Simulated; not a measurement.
A self-consistent single point of Ge (P-1, 2 atoms in the cell) with the unnamed code.

Method of the run: PBE (plane waves, PAW; the unnamed code).

The change in words: atoms moved at random. Reference geometry:
```xyz
2
Lattice="0.0000 2.8511 2.8511 2.8511 0.0000 2.8511 2.8511 2.8511 0.0000" Properties=species:S:1:pos:R:3 pbc="T T T"
Ge     0.0000     0.0000     0.0000
Ge     1.4255     1.4255     1.4255
```

Reference input (self-consistent single point, DFT, PBE, plane waves, default PAW files): basis.ecutwfc = 30.9 Ry; kpoints.mp_grid.grid = 5 5 5; hamiltonian.xc = pbe; hamiltonian.pseudopotentials = {kind: paw} (the program's default PAW files); scf.occupations.method = fermi_dirac; scf.occupations.width = 0.0007 Ry. This run's input differs from it in these lines:

Input for the unnamed code:
```diff
@@ -7,4 +7,4 @@
   atoms:
-    - { symbol: Ge, position_ang: [0.000000, 0.000000, 0.000000] }
-    - { symbol: Ge, position_ang: [1.425533, 1.425533, 1.425533] }
+    - { symbol: Ge, position_ang: [-0.012528, -0.063679, -0.001828] }
+    - { symbol: Ge, position_ang: [1.438061, 1.489212, 1.427361] }
 basis:
```

Output (repeated stretches shortened):

```
SCF iter   1: F=—  HF=-8589.773372 eV  |F-HF|=—  |Δ(HF+E_count)|=         —  Δρ=1.08e-3  dr2=4.45e-4  ethr=1.77e-3  ⟨swp⟩=6.0  Hψ=5274  notcnv=0
all-band conjugate gradients solve this SCF's bands
preconditioner: auto → none
SCF iter   2: F=—  HF=-8589.773042 eV  |F-HF|=—  |Δ(HF+E_count)|=   3.30e-4  Δρ=7.39e-4  dr2=1.04e-4  ethr=1.59e-6  ⟨swp⟩=2.0  Hψ=2774  notcnv=0
SCF iter   3: F=—  HF=-8589.772980 eV  |F-HF|=—  |Δ(HF+E_count)|=   6.21e-5  Δρ=3.46e-4  dr2=2.49e-5  ethr=3.70e-7  ⟨swp⟩=2.0  Hψ=1888  notcnv=0
SCF iter   4: F=—  HF=-8589.773009 eV  |F-HF|=—  |Δ(HF+E_count)|=   2.93e-5  Δρ=8.17e-5  dr2=1.89e-6  ethr=8.90e-8  ⟨swp⟩=2.0  Hψ=2172  notcnv=0
SCF iter   5: F=—  HF=-8589.773008 eV  |F-HF|=—  |Δ(HF+E_count)|=   1.42e-6  Δρ=2.91e-5  dr2=2.08e-7  ethr=6.74e-9  ⟨swp⟩=2.0  Hψ=2007  notcnv=0
SCF iter   6: F=-8589.773007 eV  HF=-8589.773007 eV  |F-HF|=2.90e-8  |Δ(HF+E_count)|=   1.65e-7  Δρ=8.06e-6  dr2=1.67e-8  ethr=3.57e-10  ⟨swp⟩=5.0  Hψ=5051  notcnv=0
SCF 1 converged in 6 iterations: F = -8589.773007 eV  dr2 = 1.67e-8
Free energy (F): -8589.773007 eV
Internal energy: -8589.772795 eV  (E = F + TS)
E sigma→0 (E₀):  -8589.772901 eV
Entropy (-TS):   -0.000212 eV (-0.106 meV/atom)
Fermi energy:    8.235661 eV
--- Forces (eV/Å), atoms counted from 1 ---
  atom   1  Ge     0.24505586     1.33953537    -0.05564791
  atom   2  Ge    -0.24505586    -1.33953537     0.05564791
--- Stress (GPa, compression-positive) ---
        3.119826      -0.075628      -3.799056
       -0.075628       2.303314      -0.899621
       -3.799056      -0.899621       3.154463
  P = ⅓ Tr σ = 2.8592 GPa (28.592 kbar)
  The stress holds the Pulay correction. Without it, at fixed plane waves, as pw.x and ABINIT print it: P = 2.8341 GPa
```

The run converged in 6 iterations. Against the reference run the free energy rises by 42.7 meV/atom, the pressure goes from 2.25 to 2.86 GPa and the largest force goes from 0.000 to 1.363 eV/Å.

The starting cell has typed, rounded lattice constants, without a prior relaxation at this level. Its lattice was rescaled by a random factor within 2.5 % of one. For this run, on top of that: atoms moved at random. Forces in this geometry exceed 1 eV/Å. The unnamed code's pressure includes its estimate of the finite-basis (Pulay) stress.
